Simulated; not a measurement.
**How settings change the result for random alloy of the zinc-blende GaP-GaAs line, x = 0.875 (64 atoms)**

One fixed geometry of random alloy of the zinc-blende GaP-GaAs line, x = 0.875 (64 atoms) is solved on a ladder of settings. A setting counts as converged where the r.m.s. difference of forces stays under 1 % of the r.m.s. force.

Program: an electronic-structure code. Level of theory: Kohn-Sham DFT, PBE, PAW (set soft_2), plane waves. Results are calculated unless marked as measured.

## (1) Set-up

The cell holds 64 atoms: 32 Ga, 28 As and 4 P. Cell: a = 11.440 Å, b = 11.440 Å, c = 11.440 Å, α = 90.0°, β = 90.0°, γ = 90.0°. It derives from GaP and GaAs. Zinc-blende GaP-GaAs: 64 atoms, 28 of 32 P sites given to As at random, cell and internal coordinates interpolated linearly between the end members (Vegard's rule); not relaxed, displaced by a Gaussian of 0.02 Å. Lattice constants are starting values near those of PBE.

What the set-up can't give: The host structure and its lattice constant were typed by rule, without a check against the phase diagram. Only the Γ point is sampled in the main run, in a cell whose shortest periodic width is 11 Å.

## (2) Plane-wave single point

The first run fixes the reference, at a cutoff of 420 eV.

Input file input.yaml:

```yaml
crystal:
  lattice:
    - [11.44, 0.0, 0.0]
    - [0.0, 11.44, 0.0]
    - [0.0, 0.0, 11.44]
  atoms:
    - { symbol: Ga, position: [0.00284, 0.99893, 0.99908] }
    - { symbol: As, position: [0.12312, 0.12651, 0.12098] }
    - { symbol: Ga, position: [0.00305, 0.24867, 0.25056] }
    - { symbol: P, position: [0.12456, 0.37756, 0.3714] }
    - { symbol: Ga, position: [0.24944, 0.99933, 0.25198] }
    - { symbol: P, position: [0.37308, 0.1247, 0.37347] }
    - { symbol: Ga, position: [0.25007, 0.25102, 0.99808] }
    - { symbol: As, position: [0.377, 0.37658, 0.12588] }
    - { symbol: Ga, position: [0.00157, 0.9988, 0.49979] }
    - { symbol: As, position: [0.12336, 0.12453, 0.62593] }
    - { symbol: Ga, position: [0.99879, 0.24931, 0.7488] }
    - { symbol: As, position: [0.12352, 0.37383, 0.87498] }
    - { symbol: Ga, position: [0.24805, 0.00041, 0.7529] }
    - { symbol: As, position: [0.3763, 0.12466, 0.87345] }
    - { symbol: Ga, position: [0.24869, 0.25296, 0.50009] }
    - { symbol: As, position: [0.37389, 0.37533, 0.62867] }
    - { symbol: Ga, position: [0.00021, 0.50108, 0.00052] }
    - { symbol: As, position: [0.12438, 0.623, 0.12439] }
    - { symbol: Ga, position: [0.99963, 0.75103, 0.25147] }
    - { symbol: As, position: [0.12663, 0.8755, 0.37655] }
    - { symbol: Ga, position: [0.24868, 0.50219, 0.2509] }
    - { symbol: As, position: [0.37448, 0.62585, 0.37487] }
    - { symbol: Ga, position: [0.25198, 0.75266, 0.00382] }
    - { symbol: As, position: [0.37256, 0.87248, 0.12412] }
    - { symbol: Ga, position: [0.00028, 0.50153, 0.50055] }
    - { symbol: As, position: [0.12146, 0.62446, 0.62645] }
    - { symbol: Ga, position: [0.0004, 0.75133, 0.74961] }
    - { symbol: As, position: [0.12465, 0.87533, 0.87572] }
    - { symbol: Ga, position: [0.25035, 0.50021, 0.74883] }
    - { symbol: As, position: [0.37566, 0.62521, 0.87697] }
    - { symbol: Ga, position: [0.2521, 0.75032, 0.49934] }
    - { symbol: As, position: [0.37388, 0.87574, 0.62514] }
    - { symbol: Ga, position: [0.4994, 8.0e-05, 0.99892] }
    - { symbol: P, position: [0.62622, 0.12422, 0.12714] }
    - { symbol: Ga, position: [0.50071, 0.25104, 0.24809] }
    - { symbol: As, position: [0.6253, 0.37629, 0.37333] }
    - { symbol: Ga, position: [0.74953, 6.0e-05, 0.2476] }
    - { symbol: As, position: [0.87555, 0.12648, 0.3735] }
    - { symbol: Ga, position: [0.75061, 0.24771, 0.99993] }
    - { symbol: As, position: [0.87218, 0.37696, 0.12571] }
    - { symbol: Ga, position: [0.49996, 0.99864, 0.50223] }
    - { symbol: P, position: [0.62844, 0.12175, 0.62716] }
    - { symbol: Ga, position: [0.50285, 0.25059, 0.7479] }
    - { symbol: As, position: [0.62651, 0.37468, 0.87394] }
    - { symbol: Ga, position: [0.74785, 0.00096, 0.75139] }
    - { symbol: As, position: [0.87391, 0.12591, 0.873] }
    - { symbol: Ga, position: [0.7514, 0.25008, 0.49967] }
    - { symbol: As, position: [0.87482, 0.37652, 0.62631] }
    - { symbol: Ga, position: [0.50093, 0.50024, 0.00014] }
    - { symbol: As, position: [0.62608, 0.62541, 0.12619] }
    - { symbol: Ga, position: [0.49946, 0.74574, 0.25182] }
    - { symbol: As, position: [0.62882, 0.87577, 0.37482] }
    - { symbol: Ga, position: [0.74976, 0.49979, 0.25003] }
    - { symbol: As, position: [0.87304, 0.6241, 0.37326] }
    - { symbol: Ga, position: [0.75043, 0.74948, 0.00087] }
    - { symbol: As, position: [0.87469, 0.87672, 0.12537] }
    - { symbol: Ga, position: [0.50383, 0.49668, 0.49887] }
    - { symbol: As, position: [0.62658, 0.62942, 0.62457] }
    - { symbol: Ga, position: [0.50008, 0.7496, 0.75233] }
    - { symbol: As, position: [0.6245, 0.87619, 0.87444] }
    - { symbol: Ga, position: [0.74778, 0.50055, 0.75088] }
    - { symbol: As, position: [0.87726, 0.62481, 0.87392] }
    - { symbol: Ga, position: [0.75098, 0.75042, 0.50049] }
    - { symbol: As, position: [0.87487, 0.87703, 0.62565] }
kpoints:
  mp_grid: { grid: [1, 1, 1] }
hamiltonian:
  xc: pbe
scf:
  occupations: { method: fixed }
output:
  forces: true
  stress: true
  populations: true
  dos:
    method: { smearing: { sigma: 0.08 } }
    de: 0.1
    projected: { site_lists: { As: [As], Ga: [Ga], P: [P] } }
  eigenvalues: true
  write_density: true
  write_potential: true
  volumetric_format: npy
```

Command:

```sh
dft run input.yaml --threads 4 --pin off --max-ram 8192MiB --backend cpu --events-out ev --progress --plain --runs-dir out
```

Numbers of over 12 decimals in the logs are rounded to 6 here.

Output:

```text
Engine: dft, aarch64-unknown-linux-gnu
Pseudopotentials: kind: paw
Pseudopotential: Ga, paw, valence charge 13, recommended cutoff 420 eV (normal), Ga.paw
Pseudopotential: As, paw, valence charge 15, recommended cutoff 420 eV (normal), As.paw
Pseudopotential: P, paw, valence charge 5, recommended cutoff 420 eV (normal), P.paw
[... 5 lines on functional and potentials left out ...]
Crystal: 64 atoms, lattice volume = 1497.194 Å³
Basis set: ecut = 420 eV, 29279 PW (Γ), exchange–correlation on 160×160×160 points (8 copies of the dense FFT grid, shifted against one another)
Bands: 514, of which v1, the nominal top of the filled ones, is band 428 counted from 1 (427 counted from 0)
Symmetry: 1 space group operations
Space group: P1 (ITA 1), of the structure as read, at distance tolerance 1.1e-4 Å
k-points: 1
[... 7 lines on functional and potentials left out ...]
Initial density: superposition of atomic densities (neutral atoms: chi_scale 0, normalization atom), corrected by the library's trained network
Initial wavefunctions: pseudopotential atomic-orbital guess
Functional: x = pbe(κ = 0.804, μ = 0.219515), c = pbe(β = 0.066725)
SCF iter   1: F=—  HF=-260067.513917 eV  |F-HF|=—  |Δ(HF+E_count)|=         —  Δρ=1.93e-3  dr2=3.39e-2  ethr=1.77e-3  ⟨swp⟩=5.0  Hψ=1571  notcnv=0  defer=80
preconditioner: auto → Resta (q_TF=auto, 2.486 Å⁻¹)  ε∞=3.6  [insulator: Δε(μ)=0.270 eV  Ē_g=14.296 eV  n_scr=388 (ndim 8)  ℏωp=23.0 eV  f_vac=0.091  ε∞_Penn≈3.6]
SCF iter   2: F=—  HF=-260067.476363 eV  |F-HF|=—  |Δ(HF+E_count)|=   3.76e-2  Δρ=8.12e-4  dr2=7.30e-3  ethr=3.97e-6  ⟨swp⟩=3.0  Hψ=1024  notcnv=0  defer=84
SCF iter   3: F=—  HF=-260067.477717 eV  |F-HF|=—  |Δ(HF+E_count)|=   1.35e-3  Δρ=4.69e-4  dr2=1.65e-3  ethr=8.52e-7  ⟨swp⟩=2.0  Hψ=863  notcnv=0  defer=84
SCF iter   4: F=—  HF=-260067.476409 eV  |F-HF|=—  |Δ(HF+E_count)|=   1.31e-3  Δρ=1.36e-4  dr2=2.19e-4  ethr=1.93e-7  ⟨swp⟩=2.0  Hψ=830  notcnv=0  defer=84
SCF iter   5: F=—  HF=-260067.476546 eV  |F-HF|=—  |Δ(HF+E_count)|=   1.37e-4  Δρ=3.58e-5  dr2=2.55e-5  ethr=2.56e-8  ⟨swp⟩=2.0  Hψ=861  notcnv=0  defer=84
SCF iter   6: F=—  HF=-260067.476624 eV  |F-HF|=—  |Δ(HF+E_count)|=   7.79e-5  Δρ=2.83e-5  dr2=8.21e-6  ethr=2.98e-9  ⟨swp⟩=2.0  Hψ=861  notcnv=0  defer=84
SCF iter   7: F=—  HF=-260067.476630 eV  |F-HF|=—  |Δ(HF+E_count)|=   5.85e-6  Δρ=6.36e-6  dr2=6.64e-7  ethr=9.59e-10  ⟨swp⟩=2.0  Hψ=721  notcnv=0  defer=84
SCF iter   8: F=—  HF=-260067.476631 eV  |F-HF|=—  |Δ(HF+E_count)|=   1.25e-6  Δρ=3.34e-6  dr2=1.53e-7  ethr=7.76e-11  ⟨swp⟩=3.0  Hψ=931  notcnv=0  defer=84
SCF iter   9: F=-260067.476631 eV  HF=-260067.476631 eV  |F-HF|=2.21e-9  |Δ(HF+E_count)|=   5.20e-8  Δρ=1.23e-6  dr2=1.43e-8  ethr=1.17e-11  ⟨swp⟩=17.0  Hψ=5145  notcnv=0
SCF 1 converged in 9 iterations: F = -260067.476631 eV  dr2 = 1.43e-8
  greatest PAW one-centre occupation: 0.999 electrons in one spin orbital (limit 2), on the As atom at site 1 (counted from 0), in its partial waves of l = 2
SCF converged after 9 iterations
Free energy (F): -260067.476631 eV
Harris-Foulkes:  -260067.476631 eV  (|F-HF|=2.21e-9)
Internal energy: -260067.476631 eV  (E = F + TS)
E sigma→0 (E₀):  -260067.476631 eV
Fermi energy:    7.507202 eV
--- Per-component energies (eV) ---
  E_band       = -9417.216773
  E_kinetic    = 6862.500120
  E_local      = -123399.905772  (includes V_loc(G=0)·N_el)
  E_nonlocal   = -5028.682516
  E_hartree    = 61602.605248
  E_xc         = -4654.329762
  E_vxc        = -4292.833213  (∫ρ·V_xc dr)
  E_paw        = -117347.105639  (= ΣΔE_a)
  E_vpaw       = -6763.476536  (= ΣTr[D̂ρ^β])
  E_aug_tail   = -0.003936  (compensation charges beyond the density's cutoff)
  E_ewald      = -78102.554375
  E_smearing   = -0.000000  (= −TS)
  E_closure    = 0.000000  (closes the sum)
  Σ components = -260067.476631   (vs F -260067.476631, Δ=0.00e0)
--- Forces (eV/Å), atoms counted from 1 ---
  atom   1  Ga    -0.49774536     0.16750467    -0.05780426
  atom   2  As     0.42652522    -0.16530383     0.39385401
  atom   3  Ga    -0.05013671     0.59478207     0.05817315
  atom   4  P      0.07698771    -0.11699300     0.39233206
  atom   5  Ga     0.23735879     0.48370207    -0.09651221
  atom   6  P      0.24887761     0.15664375     0.21067834
  atom   7  Ga     0.19168507     0.02642570     0.08392444
  atom   8  As    -0.30928004    -0.06704221    -0.11036287
  atom   9  Ga    -0.23495522     0.20079192    -0.00393194
  atom  10  As     0.19715194     0.10603105    -0.15349307
  atom  11  Ga    -0.00651521     0.11319863     0.04540305
  atom  12  As     0.08802526     0.17786977    -0.11109474
  atom  13  Ga     0.12868430     0.01822980    -0.24906812
  atom  14  As     0.01654555     0.19771213     0.06713347
[...]
atom  63  Ga     0.20177851     0.12056516    -0.08967692
  atom  64  As    -0.01551576    -0.09009324    -0.00384220
  max |Σ_I F_I| component: 2.12e-6 eV/Å
--- Stress (GPa, compression-positive) ---
        0.028639       0.073244      -0.097274
        0.073244       0.019969       0.112751
       -0.097274       0.112751       0.030137
  P = ⅓ Tr σ = 0.0262 GPa (0.262 kbar)
--- Band table (eV) ---
  k-point 0: bands = ["-27.6048", "-27.5996", "-27.5976", "-27.5958", [... 498 levels ...], "12.9826", "12.9930", "13.0074", "13.0123", "13.0203", "13.0275", "13.0339", "13.0491", "13.0737", "13.0775", "13.0951", "13.1064"]
--- Löwdin populations: 64 sites ---
  site symbol       q [e]
     0     Ga     12.9177
     1     As     15.0418
     2     Ga     12.9139
[...]
63     As     15.0462
  spilling = 0.001492 (of n_electrons = 856.000000)
```

Run time: 34 s. Hardware: 4 threads of Arm Neoverse V2, shared host; peak memory 2.3 GiB.

Reading the cycles: dr2 is the Hartree energy of the density residual (eV), the measure of convergence; HF is the Harris–Foulkes estimate of the energy, which meets the free energy F at convergence.

Read from the output:

```
free energy                                      : -260067.4766 eV
free energy per atom                             : -4063.5543 eV/atom
SCF cycles                                       : 9
pressure                                         : 0.02625 GPa
r.m.s. force component                           : 0.2567 eV/Å
longest force                                    : 0.8973 eV/Å
Fermi energy                                     : 7.507 eV
gap (highest filled to lowest empty level) : 0.2629 eV
spilling of the projection                       : 0.001492
```

The r.m.s. force component of 0.26 eV/Å and the pressure of 0.026 GPa set the scale for the differences below.

## (3) Accuracy high

The program's preset is set to high. The cutoff stays at 420 eV, so this doesn't test the plane-wave basis.

input.yaml, the sections that differ from step 2:

```yaml
output:
  forces: true
  stress: true
  populations: true
  dos:
    method: { smearing: { sigma: 0.1 } }
    de: 0.1
    projected: { site_lists: { As: [As], Ga: [Ga], P: [P] } }
  eigenvalues: true
accuracy: high
# crystal, kpoints, hamiltonian, scf: as in step 2
```

Output:

```text
[...]
Crystal: 64 atoms, lattice volume = 1497.194 Å³
Basis set: ecut = 420 eV, 29279 PW (Γ), exchange–correlation on 180×180×180 points (8 copies of the dense FFT grid, shifted against one another)
Bands: 514, of which v1, the nominal top of the filled ones, is band 428 counted from 1 (427 counted from 0)
Symmetry: 1 space group operations
[...]
k-points: 1
[...]
SCF iter   1: F=—  HF=-260067.514087 eV  |F-HF|=—  |Δ(HF+E_count)|=         —  Δρ=1.93e-3  dr2=3.39e-2  ethr=1.77e-3  ⟨swp⟩=5.0  Hψ=1571  notcnv=0  defer=80
[...]
SCF iter  10: F=—  HF=-260067.476631 eV  |F-HF|=—  |Δ(HF+E_count)|=   1.38e-8  Δρ=4.20e-7  dr2=3.16e-9  ethr=1.69e-12  ⟨swp⟩=2.0  Hψ=861  notcnv=0
SCF iter  11: F=-260067.476631 eV  HF=-260067.476631 eV  |F-HF|=2.62e-10  |Δ(HF+E_count)|=   3.73e-9  Δρ=1.15e-7  dr2=3.74e-10  ethr=1.00e-12  ⟨swp⟩=4.0  Hψ=1802  notcnv=0
SCF 1 converged in 11 iterations: F = -260067.476631 eV  dr2 = 3.74e-10
[...]
SCF converged after 11 iterations
Free energy (F): -260067.476631 eV
[...]
Internal energy: -260067.476631 eV  (E = F + TS)
E sigma→0 (E₀):  -260067.476631 eV
Fermi energy:    7.507206 eV
[...]
Σ components = -260067.476631   (vs F -260067.476631, Δ=0.00e0)
--- Forces (eV/Å), atoms counted from 1 ---
  atom   1  Ga    -0.49774694     0.16750227    -0.05780573
  atom   2  As     0.42652674    -0.16530262     0.39385552
  atom   3  Ga    -0.05013681     0.59478189     0.05817201
  atom   4  P      0.07699006    -0.11699194     0.39233122
[...]
atom  64  As    -0.01551660    -0.09009305    -0.00384174
  max |Σ_I F_I| component: 5.21e-7 eV/Å
--- Stress (GPa, compression-positive) ---
        0.028630       0.073244      -0.097275
        0.073244       0.019960       0.112752
       -0.097275       0.112752       0.030129
  P = ⅓ Tr σ = 0.0262 GPa (0.262 kbar)
--- Band table (eV) ---
[...]
--- Löwdin populations: 64 sites ---
  site symbol       q [e]
     0     Ga     12.9177
     1     As     15.0418
     2     Ga     12.9139
[...]
63     As     15.0462
  spilling = 0.001492 (of n_electrons = 856.000000)
```

Wall time 36 s (4 threads); peak memory 2.4 GiB; 2.3 min of CPU time.

Forces differ from the reference by 0.001 meV/Å r.m.s., 6.0e-4 % of their size.

## (4) K-mesh 2×2×2

Large cells are often run on few k-points; this run checks whether the reference had enough.

input.yaml, the sections that differ from step 3:

```yaml
kpoints:
  mp_grid: { grid: [2, 2, 2] }
output:
  forces: true
  stress: true
  populations: true
  dos:
    method: { smearing: { sigma: 0.08 } }
    de: 0.1
    projected: { site_lists: { As: [As], Ga: [Ga], P: [P] } }
  eigenvalues: true
# crystal, hamiltonian, scf: as in step 3
# accuracy: removed
```

Output:

```text
[...]
Crystal: 64 atoms, lattice volume = 1497.194 Å³
Basis set: ecut = 420 eV, 29279 PW (Γ), exchange–correlation on 160×160×160 points (8 copies of the dense FFT grid, shifted against one another)
Bands: 514, of which v1, the nominal top of the filled ones, is band 428 counted from 1 (427 counted from 0)
Symmetry: 1 space group operations
[...]
k-points: 8
[...]
SCF iter   1: F=—  HF=-260073.392887 eV  |F-HF|=—  |Δ(HF+E_count)|=         —  Δρ=1.67e-3  dr2=7.59e-2  ethr=1.77e-3  ⟨swp⟩=5.0  Hψ=12586  notcnv=0  defer=621
[...]
SCF iter   8: F=—  HF=-260073.343846 eV  |F-HF|=—  |Δ(HF+E_count)|=   2.00e-6  Δρ=2.04e-6  dr2=1.03e-7  ethr=1.17e-11  ⟨swp⟩=13.8  Hψ=25553  notcnv=0
SCF iter   9: F=-260073.343846 eV  HF=-260073.343846 eV  |F-HF|=9.66e-9  |Δ(HF+E_count)|=  9.90e-10  Δρ=7.79e-7  dr2=7.62e-9  ethr=1.17e-11  ⟨swp⟩=4.0  Hψ=13974  notcnv=0
SCF 1 converged in 9 iterations: F = -260073.343846 eV  dr2 = 7.62e-9
[...]
SCF converged after 9 iterations
Free energy (F): -260073.343846 eV
[...]
Internal energy: -260073.343846 eV  (E = F + TS)
E sigma→0 (E₀):  -260073.343846 eV
Fermi energy:    7.457154 eV
[...]
Σ components = -260073.343846   (vs F -260073.343846, Δ=0.00e0)
--- Forces (eV/Å), atoms counted from 1 ---
  atom   1  Ga    -0.49719944     0.16234968    -0.05607985
  atom   2  As     0.42944197    -0.15697986     0.38695265
  atom   3  Ga    -0.03137261     0.59570357     0.06947307
  atom   4  P      0.05341399    -0.11706083     0.38893117
[...]
atom  64  As    -0.01301147    -0.08004207    -0.00610230
  max |Σ_I F_I| component: 2.39e-7 eV/Å
--- Stress (GPa, compression-positive) ---
       -0.097971       0.079950      -0.102257
        0.079950      -0.105877       0.118147
       -0.102257       0.118147      -0.094994
  P = ⅓ Tr σ = -0.0996 GPa (-0.996 kbar)
--- Band table (eV; the first three rows and the last of 8) ---
[...]
--- Löwdin populations: 64 sites ---
  site symbol       q [e]
     0     Ga     12.9421
     1     As     15.0155
     2     Ga     12.9388
[...]
63     As     15.0188
  spilling = 0.001539 (of n_electrons = 856.000000)
```

Wall time 5.7 min (4 threads); peak memory 5.9 GiB.

The program notes that it cut back its work space to fit the memory limit.

Forces differ from the reference by 7.2 meV/Å r.m.s., 2.8 % of their size, over a tolerance of 1 %; the energy by -92 meV/atom, the pressure by -0.13 GPa and the gap by +0.015 eV. It took 5.7 min and 9 cycles; the reference's time can't be set against it, since the two runs asked for unlike analyses. This is the tighter run, so the reference isn't converged in this setting (nor is this run shown to be).

[end of part 1 of 3]

[Logs are printed without paths, hosts, clocks, repeated set-up lines and the standing remarks that a program may print on its own settings, such as how far it seeks lower states.]

[Hosts, paths, dates, database ids (printed as entryN), source tags and the programs' standing remarks are cut or masked in the printed files.]
